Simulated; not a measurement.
Space group P-6m2 (No. 187); a = b = 3.611 Å, c = 3.305 Å, α = β = 90.00°, γ = 120.00°

```
atom  site  symmetry       x       y       z
----  ----  --------  ------  ------  ------
Mg      1a      -6m2  0.0000  0.0000  0.0000
S       1f      -6m2  0.6667  0.3333  0.5000
```

**Question.** How many optical modes are there at Γ, of which symmetry, and which show in IR and Raman spectra?

**Answer.** Point group -6m2, 2 atoms in the primitive cell, 6 modes. Γ = 2E' + 2A2''. Acoustic: E' + A2''. IR active: E' + A2''. Raman active: E'. Silent: none. (Labels as in phonopy's character tables, standard setting.)

The structure was relaxed: PBE, not spin-polarised, no dispersion term. These elements were put into this structure type; it need not be a real phase. (spglib and pymatgen; tolerance 0.01 Å.)
